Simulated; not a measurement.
# 1T-HgClI bilayer (AA) in a perpendicular field

Aim: how the 1T-HgClI bilayer (AA) screens a field along its normal, and what the field does to its bands. A positive field points along +c.

Program: an electronic-structure code. Level of theory: plane-wave DFT, RPBE-D3(BJ), built-in PAW, in the first sound run; inputs show where later runs differ. Results are calculated unless marked as measured.

### Step 1. The starting structure

The cell holds 6 atoms: 2 I, 2 Hg and 2 Cl. Cell: a = 3.451 Å, b = 3.451 Å, c = 27.011 Å, α = 90.0°, β = 90.0°, γ = 120.0°. Regions: layer 1: 1T-HgClI, 3 atoms (1 I, 1 Hg and 1 Cl); layer 2: 1T-HgClI, 3 atoms (1 I, 1 Hg and 1 Cl). Vacuum lies along c.

### Step 2. Relaxing the slab

The starting cell is a guess, so the in-plane lattice and the atoms are relaxed first, with the slab cut off from its images along the normal. The program lengthens the vector along the normal by itself, so c and the volume that it reports differ from the typed ones.

File input.yaml:

```yaml
crystal:
  lattice:
    - [3.450814, 0.0, 0.0]
    - [-1.725407, 2.9884925877, 0.0]
    - [0.0, 0.0, 27.0112202396]
  atoms:
    - { symbol: I, position: [0.6666666667, 0.3333333333, 0.3331948694] }
    - { symbol: Hg, position: [0.0, 0.0, 0.3986669425] }
    - { symbol: Cl, position: [0.3333333333, 0.6666666667, 0.4407653566] }
    - { symbol: I, position: [0.6666666667, 0.3333333333, 0.5592346434] }
    - { symbol: Hg, position: [0.0, 0.0, 0.6247067165] }
    - { symbol: Cl, position: [0.3333333333, 0.6666666667, 0.6668051306] }
  periodic: [true, true, false]
kpoints:
  mp_grid: { grid: [12, 12, 1] }
hamiltonian:
  xc: rpbe
  dispersion: d3bj
scf:
  occupations: { method: fermi_dirac, width: 0.05 }
  convergence: { dr2_threshold: 1.0e-09 }
relax:
  f_tol: 0.004
  max_steps: 90
  cell: {}
output:
  write_potential: true
  write_density: true
  volumetric_format: npy
```

The run is started by

```
$ dft run input.yaml --threads 4 --pin off --max-ram 6144MiB --backend cpu --events-out ev --progress --plain --runs-dir out
```

Numbers of over 12 decimals in the logs are rounded to 6 here.

Log:

```text
Warning: crystal.periodic: the lattice vector that does not repeat stood 0.000° off the slab's normal, 27.011 Å along it as the deck builds it. The run solves the slab on a vector along the normal, 41.822 Å long, with every atom where it was (on the deck's vector they left 18.00 Å outside them, and the widest stretch free of ions among them is 3.20 Å). A fractional position that the run reports is one of the run's ce [...]
Warning: relax.cell: scf.convergence.dr2_threshold = 1e-9 eV is looser than the 1.66008858871e-10 eV advised for a relaxation that steers and ends on the stress (1e-10 eV for each atom of the cell: 6, times the square of relax.cell.stress_2d_tol = 0.05 N/m over 19.0 Å (the atoms' height at the walk's start and 5 Å past either face), 2.630e-2 GPa, over a crystal's default 0.05). What an SCF threshold leaves in a stress goes as its square root, and in the free energy as the threshold itself, and one threshold admits the most on a small cell: [figures from the program's tests cut] Set scf.convergence.dr2_threshold to 1.66008858871e-10 eV or tighter. [rest of the remark cut]
crystal.periodic: the lattice vector that does not repeat stood 0.000° off the slab's normal, 27.011 Å along it as the deck builds it. The run solves the slab on a vector along the normal, 41.822 Å long, with every atom where it was (on the deck's vector they left 18.00 Å outside them, and the widest stretch free of ions among them is 3.20 Å). A fractional position that the run reports is one of the run's cell, which [...]
Engine: dft, x86_64-unknown-linux-gnu
Pseudopotentials: kind: paw
Pseudopotential: I, paw, valence charge 17, recommended cutoff 420 eV (normal), I.paw
Pseudopotential: Hg, paw, valence charge 20, recommended cutoff 420 eV (normal), Hg.paw
Pseudopotential: Cl, paw, valence charge 7, recommended cutoff 420 eV (normal), Cl.paw
Functional definition: RPBE
  parameter kappa = 0.804
  parameter beta = 0.066725
  exchange = rpbe_x(kappa = kappa, mu = beta*pi^2/3)
  correlation = pbe_c(beta = beta)
Crystal: 6 atoms, lattice volume = 431.304 Å³
Basis set: ecut = 420 eV, 8371 PW (Γ), exchange–correlation on 48×48×576 points (8 copies of the dense FFT grid, shifted against one another)
Bands: 53, of which v1, the nominal top of the filled ones, is band 44 counted from 1 (43 counted from 0)
Symmetry: 6 space group operations
Space group: P3m1 (ITA 156), of the structure as read, at distance tolerance 7.6e-5 Å
k-points: 19 of 144 (time reversal used)
Non-local potential: I, projectors of the file, l = 0: 2, l = 1: 2, l = 2: 2, l = 3: 2
Non-local potential: Hg, projectors of the file, l = 0: 3, l = 1: 2, l = 2: 2, l = 3: 1
Non-local potential: Cl, projectors of the file, l = 0: 2, l = 1: 2, l = 2: 2
PAW form: soft (Blöchl's): semilocal exchange-correlation on the pseudo side does not see the compensation charge
PAW frozen core: I, regenerated for the run's functional, and the local potential with it (the file was generated under x = pbe(κ = 0.804, μ = 0.219515), c = pbe(β = 0.066725))
PAW frozen core: Hg, regenerated for the run's functional, and the local potential with it (the file was generated under x = pbe(κ = 0.804, μ = 0.219515), c = pbe(β = 0.066725))
PAW frozen core: Cl, regenerated for the run's functional, and the local potential with it (the file was generated under x = pbe(κ = 0.804, μ = 0.219515), c = pbe(β = 0.066725))
PAW one-centre angular grid: I, 590 points (default); XC on 64 Gauss nodes
PAW one-centre angular grid: Hg, 590 points (default); XC on 64 Gauss nodes
PAW one-centre angular grid: Cl, 110 points (default); XC on 64 Gauss nodes
Initial density: superposition of atomic densities (neutral atoms: chi_scale 0, normalization atom), corrected by the library's trained network
Initial wavefunctions: pseudopotential atomic-orbital guess
Functional: x = rpbe, c = pbe(β = 0.066725)
SCF iter   1: F=—  HF=-44870.495140 eV  |F-HF|=—  |Δ(HF+E_count)|=         —  Δρ=2.72e-3  dr2=9.75e-2  ethr=1.77e-3  ⟨swp⟩=20.2  Hψ=7854  notcnv=0  defer=27
preconditioner: auto → Resta (q_TF=auto, 2.093 Å⁻¹)  ε∞=2.0  [insulator: Δε(μ)=0.392 eV  Ē_g=12.587 eV  σ=0.050 eV  W_gap=0.96  n_scr=26 (ndim 8)  ℏωp=12.9 eV  f_vac=0.700  D(μ)=0.03/eV (n_scr^D=0)  ε∞_Penn≈2.0  vacuum switching on, ρ_ref=1.1e-2 e/Å³]
SCF iter   2: F=—  HF=-44870.496516 eV  |F-HF|=—  |Δ(HF+E_count)|=   1.38e-3  Δρ=1.69e-3  dr2=2.23e-1  ethr=1.11e-4  ⟨swp⟩=4.8  Hψ=2716  notcnv=0  defer=54
preconditioner: auto → LDOS  [insulator: Δε(μ)=0.146 eV  Ē_g=12.587 eV  σ=0.050 eV  W_gap=0.62  n_scr=26 (ndim 8)  ℏωp=12.9 eV  f_vac=0.701  D(μ)=0.58/eV (n_scr^D=6)  ε∞_Penn≈2.0  β→1.0]
SCF iter   3: F=—  HF=-44870.486510 eV  |F-HF|=—  |Δ(HF+E_count)|=   1.00e-2  Δρ=9.41e-4  dr2=7.68e-3  ethr=1.11e-4  ⟨swp⟩=5.4  Hψ=2009  notcnv=0  defer=55
SCF iter   4: F=—  HF=-44870.484325 eV  |F-HF|=—  |Δ(HF+E_count)|=   2.18e-3  Δρ=4.29e-4  dr2=3.77e-3  ethr=8.72e-6  ⟨swp⟩=4.3  Hψ=2687  notcnv=0  defer=45
SCF iter   5: F=—  HF=-44870.483751 eV  |F-HF|=—  |Δ(HF+E_count)|=   5.74e-4  Δρ=1.64e-4  dr2=8.15e-4  ethr=4.28e-6  ⟨swp⟩=2.8  Hψ=1775  notcnv=0  defer=45
SCF iter   6: F=—  HF=-44870.483662 eV  |F-HF|=—  |Δ(HF+E_count)|=   8.95e-5  Δρ=6.32e-5  dr2=1.34e-4  ethr=9.26e-7  ⟨swp⟩=3.1  Hψ=1561  notcnv=0  defer=45
SCF iter   7: F=—  HF=-44870.483661 eV  |F-HF|=—  |Δ(HF+E_count)|=   2.72e-7  Δρ=2.16e-5  dr2=1.71e-5  ethr=1.52e-7  ⟨swp⟩=3.0  Hψ=1591  notcnv=0  defer=45
SCF iter   8: F=—  HF=-44870.483667 eV  |F-HF|=—  |Δ(HF+E_count)|=   5.52e-6  Δρ=1.21e-5  dr2=2.89e-6  ethr=1.94e-8  ⟨swp⟩=3.2  Hψ=1751  notcnv=0  defer=45
SCF iter   9: F=—  HF=-44870.483632 eV  |F-HF|=—  |Δ(HF+E_count)|=   3.53e-5  Δρ=6.95e-6  dr2=4.70e-7  ethr=3.28e-9  ⟨swp⟩=3.3  Hψ=2018  notcnv=0  defer=45
SCF iter  10: F=—  HF=-44870.483631 eV  |F-HF|=—  |Δ(HF+E_count)|=   9.35e-8  Δρ=2.14e-6  dr2=4.58e-8  ethr=5.34e-10  ⟨swp⟩=3.0  Hψ=1820  notcnv=0  defer=45
SCF iter  11: F=—  HF=-44870.483631 eV  |F-HF|=—  |Δ(HF+E_count)|=   1.76e-8  Δρ=9.12e-7  dr2=6.79e-9  ethr=5.21e-11  ⟨swp⟩=3.2  Hψ=2126  notcnv=0  defer=45
SCF iter  12: F=-44870.483631 eV  HF=-44870.483631 eV  |F-HF|=1.22e-9  |Δ(HF+E_count)|=   7.50e-9  Δρ=4.10e-7  dr2=5.81e-10  ethr=1.14e-12  ⟨swp⟩=11.0  Hψ=8843  notcnv=0
SCF 1 converged in 12 iterations: F = -44870.483631 eV  dr2 = 5.81e-10
  greatest PAW one-centre occupation: 1.000 electrons in one spin orbital (limit 2), on the Hg atom at site 1 (counted from 0), in its partial waves of l = 0
[...]
relax step   7: F+E_penalty+E_count = -44875.45749872 eV  Δ(F+E_penalty+E_count) = -5.901e-5 eV  max|allowed force component| = 2.831e-3 eV/Å  Δτ_max = 0.0020 Å  P = +0.003 N/m  Ω = 538.870 Å³  energy of the carried Pulay correction = -7.377e-3 eV  fix = [c, alpha, beta]  reactions: c +0.000 N/m  (7 SCF iters, accepted)
relax step   8: F+E_penalty+E_count = -44875.47551820 eV  Δ(F+E_penalty+E_count) = -1.802e-2 eV  max|allowed force component| = 1.972e-3 eV/Å  Δτ_max = 0.0000 Å  P = +0.418 N/m  Ω = 538.870 Å³  fix = [c, alpha, beta]  reactions: c +0.000 N/m  stress off target by 4.18e-1 N/m on what of the cell is left free  SCF on the basis re-selected at this cell (its energy is not comparable with the rows above)  (11 SCF iters)
relax step   9: F+E_penalty+E_count = -44875.47722291 eV  Δ(F+E_penalty+E_count) = -1.705e-3 eV  max|allowed force component| = 2.917e-3 eV/Å  Δτ_max = 0.0212 Å  P = +0.131 N/m  Ω = 543.623 Å³  energy of the carried Pulay correction = -2.395e-4 eV  fix = [c, alpha, beta]  reactions: c +0.000 N/m  (9 SCF iters, accepted)
relax step  10: F+E_penalty+E_count = -44875.47735025 eV  Δ(F+E_penalty+E_count) = -1.273e-4 eV  max|allowed force component| = 7.295e-4 eV/Å  Δτ_max = 0.0134 Å  P = -0.000 N/m  Ω = 545.959 Å³  energy of the carried Pulay correction = -3.590e-4 eV  fix = [c, alpha, beta]  reactions: c -0.000 N/m  (8 SCF iters, accepted)
iter 1 solved again at ethr=9.35e-7 eV; its pass at ethr=3.10e-3 eV (dr2=8.23e-4 eV) is discarded
SCF iter   1: F=—  HF=-44875.469023 eV  |F-HF|=—  |Δ(HF+E_count)|=         —  Δρ=1.49e-4  dr2=2.78e-6  ethr=9.35e-7  ⟨swp⟩=5.6  Hψ=11136  notcnv=0  defer=1
preconditioner: auto → Resta (q_TF=auto, 2.013 Å⁻¹)  ε∞=2.1  [insulator: Δε(μ)=0.808 eV  Ē_g=11.092 eV  σ=0.050 eV  W_gap=1.00  n_scr=80 (ndim 8)  ℏωp=11.5 eV  f_vac=0.699  D(μ)=0.00/eV (n_scr^D=0)  ε∞_Penn≈2.1  vacuum switching on, ρ_ref=8.9e-3 e/Å³]
SCF iter   2: F=—  HF=-44875.474864 eV  |F-HF|=—  |Δ(HF+E_count)|=   5.84e-3  Δρ=7.45e-5  dr2=7.68e-7  ethr=3.16e-9  ⟨swp⟩=4.6  Hψ=2945  notcnv=0  defer=1
SCF iter   3: F=—  HF=-44875.477612 eV  |F-HF|=—  |Δ(HF+E_count)|=   2.75e-3  Δρ=8.08e-6  dr2=9.07e-7  ethr=8.73e-10  ⟨swp⟩=4.2  Hψ=2315  notcnv=0  defer=1
SCF iter   4: F=—  HF=-44875.477684 eV  |F-HF|=—  |Δ(HF+E_count)|=   7.17e-5  Δρ=2.83e-6  dr2=5.43e-8  ethr=8.73e-10  ⟨swp⟩=2.5  Hψ=1300  notcnv=0  defer=4
SCF iter   5: F=—  HF=-44875.477696 eV  |F-HF|=—  |Δ(HF+E_count)|=   1.24e-5  Δρ=1.53e-6  dr2=1.40e-8  ethr=6.18e-11  ⟨swp⟩=3.1  Hψ=1733  notcnv=0  defer=4
SCF iter   6: F=—  HF=-44875.477704 eV  |F-HF|=—  |Δ(HF+E_count)|=   7.86e-6  Δρ=5.66e-7  dr2=1.59e-8  ethr=1.59e-11  ⟨swp⟩=3.1  Hψ=1842  notcnv=0  defer=4
SCF iter   7: F=—  HF=-44875.477705 eV  |F-HF|=—  |Δ(HF+E_count)|=   7.44e-7  Δρ=2.66e-7  dr2=2.31e-9  ethr=1.59e-11  ⟨swp⟩=2.7  Hψ=1431  notcnv=0  defer=5
iter 8 met the thresholds in force, and the SCF goes on: an eigenvalue changes by 2.41 meV, over its tolerance of 1.03 meV (output.eigenvalues, Limitations)
SCF iter   8: F=-44875.477705 eV  HF=-44875.477705 eV  |F-HF|=9.88e-9  |Δ(HF+E_count)|=   1.54e-7  Δρ=9.38e-8  dr2=1.06e-10  ethr=1.14e-12  ⟨swp⟩=24.8  Hψ=8254  notcnv=0
iter 9 met the thresholds in force, and the SCF goes on: an eigenvalue changes by 1.88 meV, over its tolerance of 1.01 meV (output.eigenvalues, Limitations)
SCF iter   9: F=-44875.477705 eV  HF=-44875.477705 eV  |F-HF|=1.69e-9  |Δ(HF+E_count)|=   8.53e-9  Δρ=3.30e-8  dr2=9.02e-12  ethr=1.00e-12  ⟨swp⟩=9.7  Hψ=6036  notcnv=0
Mixer restart at iter 9: flushing history
SCF iter  10: F=-44875.477705 eV  HF=-44875.477705 eV  |F-HF|=3.13e-10  |Δ(HF+E_count)|=   1.74e-9  Δρ=4.17e-8  dr2=9.01e-11  ethr=1.00e-12  ⟨swp⟩=7.9  Hψ=5539  notcnv=0
SCF 11 converged in 10 iterations: F = -44875.477705 eV  dr2 = 9.01e-11
relax step  11: F+E_penalty+E_count = -44875.47770523 eV  Δ(F+E_penalty+E_count) = -3.550e-4 eV  max|allowed force component| = 7.617e-4 eV/Å  Δτ_max = 0.0000 Å  P = -0.003 N/m  Ω = 545.959 Å³  fix = [c, alpha, beta]  reactions: c -0.000 N/m  stress off target by 3.49e-3 N/m on what of the cell is left free  SCF on the basis re-selected at this cell (its energy is not comparable with the rows above)  (10 SCF iters)
basis re-selected at this cell: Δ(F+E_penalty+E_count) = -3.550e-4 eV, ΔP = -0.003 N/m vs the last step (what re-selecting the basis moved, of the pressure what is left beyond the Pulay correction that the steps carried, after the strain that the cell walked since its last selection, with what the two solves' SCF thresholds leave and, on support functions, any second-order correction that the steps lacked; it is no m [...]
SCF converged after 10 iterations
an eigenvalue changed by more than its tolerance at an iteration that met the thresholds in force, so the SCF went on 2 times, its first undamped step at iteration 9: the last check found none over its tolerance
Free energy (F): -44875.477705 eV
Harris-Foulkes:  -44875.477705 eV  (|F-HF|=3.13e-10)
Internal energy: -44875.477689 eV  (E = F + TS)
E sigma→0 (E₀):  -44875.477697 eV
Entropy (-TS):   -0.000016 eV (-0.003 meV/atom)
Fermi energy:    -5.047644 eV
--- Per-component energies (eV) ---
  E_band       = -2910.700328
  E_kinetic    = 1911.763489
  E_local      = -370570.010705  (includes V_loc(G=0)·N_el)
  E_nonlocal   = 20.208006
  E_hartree    = 184228.018418
  E_xc         = -913.579311
  E_vxc        = -1026.622444  (∫ρ·V_xc dr)
  E_paw        = -30892.421110  (= ΣΔE_a)
  E_vpaw       = -1702.080672  (= ΣTr[D̂ρ^β])
  E_aug_tail   = 0.002029  (compensation charges beyond the density's cutoff)
  E_ewald      = 171348.533340
  E_disp       = -7.670695  (pairwise vdW)
  E_core_change = -0.321148  (= ΣΔE_core)
  E_smearing   = -0.000016  (= −TS)
  E_closure    = -0.000000  (closes the sum)
  Σ components = -44875.477705   (vs F -44875.477705, Δ=0.00e0)
--- Forces (eV/Å), atoms counted from 1 ---
  atom   1  I      0.00000000     0.00000000    -0.00032632
  atom   2  Hg    -0.00000000     0.00000000     0.00062221
  atom   3  Cl     0.00000000    -0.00000000     0.00029564
  atom   4  I      0.00000000     0.00000000     0.00067228
  atom   5  Hg     0.00000000     0.00000000    -0.00050236
  atom   6  Cl     0.00000000     0.00000000    -0.00076175
  max |Σ_I F_I| component: 3.05e-7 eV/Å
--- 2D stress c σ (N/m, compression-positive) ---
       -0.003491       0.000000       0.000000
        0.000000      -0.003491       0.000000
        0.000000       0.000000      -0.000000
  P = ½ c Tr σ = -0.0035 N/m
--- Band table (eV; the first three rows and the last of 19) ---
  k-point 0: bands = [... 40 lower, -6.1390, -6.1390, -5.4517, -5.4517, -4.3705, -3.2107, -1.4606, -1.1066, ... 5 higher]
  k-point 1: bands = [... 40 lower, -6.5136, -6.2066, -5.8014, -5.5149, -4.1499, -3.1233, -1.2706, -0.9163, ... 5 higher]
  k-point 2: bands = [... 40 lower, -7.1762, -6.4119, -6.3694, -5.6653, -3.8467, -2.9997, -1.1168, -0.5627, ... 5 higher]
  k-point 18: bands = [... 40 lower, -7.9280, -7.2671, -6.9194, -6.3226, -4.2093, -3.3204, -0.6750, 0.1734, ... 5 higher]
  the weakly bound empty levels are not read free of the cell's end (no_gap_told)
--- Relaxed structure (9 steps of the walk, 9 accepted, 2 SCFs on fresh bases) ---
  F+E_penalty+E_count = -44875.47770523 eV   max|allowed force component| = 7.617e-4 eV/Å   (the final SCF, on the basis selected at the relaxed cell)
  cell:  # Å, volume = 545.9591 Å³
    - [3.882488, 0, 0]
    - [-1.941244, 3.362333, 0]
    - [0, 0, 41.822440]
  atoms:
    - { symbol: I, position: [0.666667, 0.333333, 0.213409] }
    - { symbol: Hg, position: [-1.159993945231916e-18, 0, 0.256188] }
    - { symbol: Cl, position: [0.333333, 0.666667, 0.291144] }
    - { symbol: I, position: [0.666667, 0.333333, 0.357134] }
    - { symbol: Hg, position: [-3.3192228139959447e-18, 0, 0.399770] }
    - { symbol: Cl, position: [0.333333, 0.666667, 0.435016] }
```

Run time: 3.9 min. Hardware: 4 threads of AMD EPYC 7R43, shared host; peak memory 1.2 GiB.

Step by step:

```csv
step,energy less that of the first step (eV),largest force component (eV/Å),volume (Å³)
1,0.0000,6.1403,431.30
2,-3.5078,2.9105,451.79
3,-4.6779,1.0616,492.59
4,-4.9420,0.3356,522.95
5,-4.9709,0.0309,545.00
6,-4.9738,0.0128,539.30
7,-4.9739,0.0028,538.87
8*,-4.9919,0.0020,538.87
9,-4.9936,0.0029,543.62
10,-4.9937,0.0007,545.96
11*,-4.9941,0.0008,545.96
```

Relaxation steps marked * repeat the geometry before them on a plane-wave basis chosen anew for their cell, so energy and pressure can jump there.

The run keeps the 6 symmetry operations that it works with, so distortions that break them were not tested.

```csv
cell as run,before,after,change
a (Å),3.451,3.882,+12.5 %
b (Å),3.451,3.882,+12.5 %
```

The atoms that moved most (Å, along periodic axes as changes of fractional coordinates times the final cell, across vacuum about the mean position):

```csv
atom,dx,dy,dz,length
Cl3,0.000,0.000,0.271,0.271
Cl6,0.000,0.000,0.182,0.182
I4,0.000,0.000,-0.169,0.169
Hg5,0.000,0.000,-0.155,0.155
I1,0.000,0.000,-0.075,0.075
Hg2,0.000,0.000,-0.054,0.054
```

The relaxed structure:

```xyz
6
Lattice="3.8825 0.0000 0.0000 -1.9412 3.3623 0.0000 0.0000 0.0000 41.8224" Properties=species:S:1:pos:R:3
I     1.9412    1.1208    8.9253
Hg    0.0000    0.0000   10.7144
Cl    0.0000    2.2416   12.1764
I     1.9412    1.1208   14.9362
Hg    0.0000    0.0000   16.7193
Cl    0.0000    2.2416   18.1934
```

The lattice constant a goes from 3.451 to 3.882 Å.

[end of part 1 of 4]

[Logs are printed without paths, hosts, clocks, repeated set-up lines and the standing remarks that a program may print on its own settings, such as how far it seeks lower states.]

[Hosts, paths, dates, database ids (printed as entryN), source tags and the programs' standing remarks are cut or masked in the printed files.]

[Maps of the electrostatic potential energy from the program leave out the sawtooth potential of an applied field or a dipole correction, so their vacuum need not be flat; planar profiles and work functions include it.]
